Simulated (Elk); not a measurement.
A self-consistent single point of C (R-3m, 2 atoms in the cell) with Elk.

Level of theory: Elk with PBE, all-electron FP-LAPW, Elk's shipped species files, LAPW+lo basis.

```xyz
2
Lattice="0.0000 1.7924 1.7924 1.7924 0.0000 1.7924 1.7924 1.7924 0.0000" Properties=species:S:1:pos:R:3 pbc="T T T"
C      0.0289     0.0289     0.0289
C      0.8962     0.8962     0.8962
```

Reference input (self-consistent single point, DFT, PBE, all-electron FP-LAPW, Elk's shipped species files, LAPW+lo basis): xctype = 20; rgkmax = 8; stype = 3; swidth = 0.000367493 Ha; ngridk = 5 5 5; gmaxvr = 14 1/bohr; nxoapwlo = 1. This run's input differs from it in these lines:

```diff
@@ -21,2 +21,8 @@
 
+epspot
+  3.7e-16
+
+epsengy
+  3.7e-14
+
 scale
```

Log, with long lists cut:

```
│ Self-consistent loop started │
│ Loop number : 1 │
 total energy                :     -78.1218420108
│ Loop number : 2 │
 total energy                :     -78.1022898283
RMS change in Kohn-Sham potential (target) :    5.248475288     (  0.3700000000E-15)
Absolute change in total energy (target)   :   0.1955218250E-01 (  0.3700000000E-13)
│ Loop number : 3 │
 total energy                :     -77.1360364348
RMS change in Kohn-Sham potential (target) :    2.780440523     (  0.3700000000E-15)
Absolute change in total energy (target)   :   0.9711414391     (  0.3700000000E-13)
│ Loop number : 4 │
   [... lines left out ...]
Absolute change in total energy (target)   :   0.4274355092E-08 (  0.3700000000E-13)
│ Loop number : 198 │
 total energy                :     -76.2267128823
RMS change in Kohn-Sham potential (target) :   0.7441943839E-08 (  0.3700000000E-15)
Absolute change in total energy (target)   :   0.2927293963E-09 (  0.3700000000E-13)
│ Loop number : 199 │
 total energy                :     -76.2267128828
RMS change in Kohn-Sham potential (target) :   0.1219291828E-07 (  0.3700000000E-15)
Absolute change in total energy (target)   :   0.4083062777E-09 (  0.3700000000E-13)
│ Loop number : 200 │
Reached self-consistent loops maximum

Energies :
 Fermi                       :     0.456940634541
 total energy                :     -76.2267128830

Density of states at Fermi energy :   0.2721308392E-06
 (states/Hartree/unit cell)

Estimated indirect band gap :   0.1341889843
 from k-point      1 to k-point      8
Estimated direct band gap   :   0.1728565629
 at k-point      1

Charges :
 core                        :    4.000000000
 valence                     :    8.000000000
 interstitial                :    3.525976210
 muffin-tins (core leakage)
  species :    1 (C)
   atom    1                 :    4.237011895     (  0.1239778433E-03)
   atom    2                 :    4.237011895     (  0.1239778433E-03)
 total in muffin-tins        :    8.474023790
 total calculated charge     :    11.99545986
 total charge                :    12.00000000
 error                       :   0.4540137372E-02

│ Self-consistent loop stopped │
```

The run ended unconverged after 200 iterations. 

The starting cell has typed, rounded lattice constants, without a prior relaxation at this level. Its lattice was rescaled by up to half a per cent. One atom was moved a little off its site on purpose. Values depend on the basis (sphere radii, cutoffs, local orbitals), which need not be converged.

Cost on one core of a shared machine: roughly 2 min.
